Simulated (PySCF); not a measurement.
Gas-phase reaction: SnH4 + Cl → SnH3Cl + H

Energies from PySCF, thermal terms from the rigid-rotor harmonic-oscillator model, ideal gas at 1 bar. † marks an energy on the PBE0/def2-TZVP geometry and frequencies; other levels use their own. MP2 freezes the core. Open shells (unrestricted): Cl (multiplicity 2, electronic degeneracy 6), H (multiplicity 2); the rest are closed-shell singlets. Spin-orbit splitting is ignored; it lowers the true energy and changes the entropy of Cl. Sn: scalar-relativistic def2 core potential, no spin-orbit coupling. SnH3Cl: computed as isolated molecules; such fragments, hydroxides, amides, oligomers or adducts are transient or little studied in the gas. MP2 isn't extrapolated to the basis-set limit; its ΔH°(298 K) is -72.0 kJ in def2-SVP and -88.9 kJ in def2-TZVPP. The harmonic model lacks anharmonicity and excited electronic states, which grow with temperature; levels with a mode under 35 cm⁻¹ are left out.

ΔH° and ΔS° at 298 K: BLYP/def2-TZVP† -57 kJ, -6 J/K; MP2/def2-TZVPP† -89 kJ, -6 J/K; PBE/def2-SVP -81 kJ, -6 J/K; PBE0/def2-TZVP -78 kJ, -6 J/K.

### Question
With the heat capacities included, give log10 K (1 bar) at 500, 600, 1600, 1800, 2500 K from BLYP/def2-TZVP†, MP2/def2-TZVPP†, PBE/def2-SVP, PBE0/def2-TZVP.

### Answer
```csv
T (K),BLYP/def2-TZVP†,MP2/def2-TZVPP†,PBE/def2-SVP,PBE0/def2-TZVP
500,5.7,9.0,8.2,7.9
600,4.8,7.5,6.8,6.6
1600,1.9,3.0,2.7,2.6
1800,1.7,2.7,2.4,2.3
2500,1.3,2.0,1.8,1.8
```
